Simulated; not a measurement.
**GePd$_{2}$ structure problem**

An unreduced description of a crystal follows.

```
CELL_PARAMETERS angstrom
     -4.60066    -2.62042     1.16473
     -1.21537    -5.63098    -4.85296
      2.20772    -1.83143     4.60012
ATOMIC_POSITIONS crystal
  Ge 0.07236 0.79139 0.55352
  Ge 0.57236 0.79139 0.05352
  Ge 0.33186 0.27238 0.79401
  Ge 0.83186 0.27238 0.29401
  Pd 0.88483 0.16645 0.74105
  Pd 0.95211 0.53188 0.17376
  Pd 0.51939 0.89732 0.60648
  Pd 0.45211 0.53188 0.17376
  Pd 0.01939 0.89732 0.10648
  Pd 0.45211 0.53188 0.67376
  Pd 0.38483 0.16645 0.24105
  Pd 0.95211 0.53188 0.67376
```

Question: Determine the space group and list the independent atoms.

Answer: Tetragonal, point group 4/mmm, Pearson symbol tP6; the primitive cell holds 6 atoms. Sites, in one of the equivalent choices of origin:

Space group P4/nmm, origin choice 1 (No. 129); a = 3.833 Å, b = 3.833 Å, c = 6.484 Å, α = 90.00°, β = 90.00°, γ = 90.00°

```json
[
 {"atom": "Pd", "site": "2a", "symmetry": "-4m2", "x": "0.0000", "y": "0.0000", "z": "0.0000"},
 {"atom": "Pd", "site": "2c", "symmetry": "4mm", "x": "0.5000", "y": "0.0000", "z": "0.3654"},
 {"atom": "Ge", "site": "2c", "symmetry": "4mm", "x": "0.0000", "y": "0.5000", "z": "0.2595"}
]
```

The structure was relaxed: PBE, not spin-polarised, no dispersion term. This is a model phase: the elements were set into a structure type, and it need not exist. By spglib and pymatgen, symprec 0.01 Å.
